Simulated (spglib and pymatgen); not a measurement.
CaV2P2H8O14 structure problem

Space group P1 (No. 1); a = 6.3967 Å, b = 6.4292 Å, c = 6.6679 Å, α = 75.51°, β = 86.39°, γ = 89.77°

```json
[
 {"atom": "Ca", "site": "1a", "symmetry": "1", "x": "0.4753", "y": "0.5341", "z": "0.1561"},
 {"atom": "V", "site": "1a", "symmetry": "1", "x": "0.1713", "y": "0.5051", "z": "0.6943"},
 {"atom": "V", "site": "1a", "symmetry": "1", "x": "0.6791", "y": "0.0595", "z": "0.5256"},
 {"atom": "H", "site": "1a", "symmetry": "1", "x": "0.0286", "y": "0.5227", "z": "0.0956"},
 {"atom": "H", "site": "1a", "symmetry": "1", "x": "0.1007", "y": "0.2835", "z": "0.1766"},
 {"atom": "H", "site": "1a", "symmetry": "1", "x": "0.5812", "y": "0.1151", "z": "0.0570"},
 {"atom": "H", "site": "1a", "symmetry": "1", "x": "0.7775", "y": "0.2673", "z": "0.0140"},
 {"atom": "H", "site": "1a", "symmetry": "1", "x": "0.8131", "y": "0.7537", "z": "0.2365"},
 {"atom": "H", "site": "1a", "symmetry": "1", "x": "0.8356", "y": "0.8208", "z": "0.9848"},
 {"atom": "H", "site": "1a", "symmetry": "1", "x": "0.3399", "y": "0.9339", "z": "0.2700"},
 {"atom": "H", "site": "1a", "symmetry": "1", "x": "0.2129", "y": "0.9142", "z": "0.0783"},
 {"atom": "P", "site": "1a", "symmetry": "1", "x": "0.6700", "y": "0.5360", "z": "0.6200"},
 {"atom": "P", "site": "1a", "symmetry": "1", "x": "0.1674", "y": "0.0359", "z": "0.6022"},
 {"atom": "O", "site": "1a", "symmetry": "1", "x": "0.2164", "y": "0.5523", "z": "0.4419"},
 {"atom": "O", "site": "1a", "symmetry": "1", "x": "0.6775", "y": "0.9912", "z": "0.7775"},
 {"atom": "O", "site": "1a", "symmetry": "1", "x": "0.6490", "y": "0.3843", "z": "0.4732"},
 {"atom": "O", "site": "1a", "symmetry": "1", "x": "0.8596", "y": "0.4773", "z": "0.7530"},
 {"atom": "O", "site": "1a", "symmetry": "1", "x": "0.6922", "y": "0.7637", "z": "0.4684"},
 {"atom": "O", "site": "1a", "symmetry": "1", "x": "0.4761", "y": "0.5193", "z": "0.7755"},
 {"atom": "O", "site": "1a", "symmetry": "1", "x": "0.1439", "y": "0.8040", "z": "0.7379"},
 {"atom": "O", "site": "1a", "symmetry": "1", "x": "0.9899", "y": "0.0933", "z": "0.4467"},
 {"atom": "O", "site": "1a", "symmetry": "1", "x": "0.1716", "y": "0.1830", "z": "0.7517"},
 {"atom": "O", "site": "1a", "symmetry": "1", "x": "0.3729", "y": "0.0638", "z": "0.4561"},
 {"atom": "O", "site": "1a", "symmetry": "1", "x": "0.1389", "y": "0.4180", "z": "0.0709"},
 {"atom": "O", "site": "1a", "symmetry": "1", "x": "0.6689", "y": "0.2031", "z": "0.1231"},
 {"atom": "O", "site": "1a", "symmetry": "1", "x": "0.8349", "y": "0.6990", "z": "0.1094"},
 {"atom": "O", "site": "1a", "symmetry": "1", "x": "0.3510", "y": "0.8940", "z": "0.1339"}
]
```

Primitive lattice vectors (Å):
```
6.3967  0.0000  0.0000
0.0256  6.4292  0.0000
0.4194  1.6664  6.4427
```

Q: Compute the reciprocal basis b1, b2, b3 (a_i·b_j = 2π δ_ij).

A: rows in 1/Å:
```
 0.9822  -0.0039  -0.0629
 0.0000   0.9773  -0.2528
 0.0000   0.0000   0.9752
```

Zone volume 0.9362 Å⁻³.

Q: Reduce the Γ-centred 5×6×5 Monkhorst–Pack mesh by symmetry and time reversal: how many points are left?

A: 76 of 150.

The structure is the DFT-relaxed one (GGA, GGA+U or r2SCAN) of Materials Project entry mp-728959. Worked out with spglib and pymatgen to 0.01 Å.
